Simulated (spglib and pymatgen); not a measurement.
Space group C2/c (No. 15); a = 5.0270 Å, b = 4.2731 Å, c = 5.6457 Å, α = γ = 90.00°, β = 94.36°

| atom | site | symmetry | x | y | z |
|---|---|---|---|---|---|
| Ag | 4d | -1 | 0.2500 | 0.2500 | 0.5000 |
| O | 4e | 2 | 0.0000 | 0.0248 | 0.7500 |

Problem. Generate every atomic position in the conventional cell.

Solution. 8 atoms, in fractional coordinates:

```json
[
 {"atom": "Ag", "x": "0.2500", "y": "0.2500", "z": "0.5000"},
 {"atom": "Ag", "x": "0.2500", "y": "0.7500", "z": "0.0000"},
 {"atom": "Ag", "x": "0.7500", "y": "0.2500", "z": "0.0000"},
 {"atom": "Ag", "x": "0.7500", "y": "0.7500", "z": "0.5000"},
 {"atom": "O", "x": "0.0000", "y": "0.0248", "z": "0.7500"},
 {"atom": "O", "x": "0.0000", "y": "0.9752", "z": "0.2500"},
 {"atom": "O", "x": "0.5000", "y": "0.4752", "z": "0.2500"},
 {"atom": "O", "x": "0.5000", "y": "0.5248", "z": "0.7500"}
]
```

Structure: Materials Project mp-1066856, relaxed with DFT. Worked out with spglib and pymatgen to 0.01 Å.
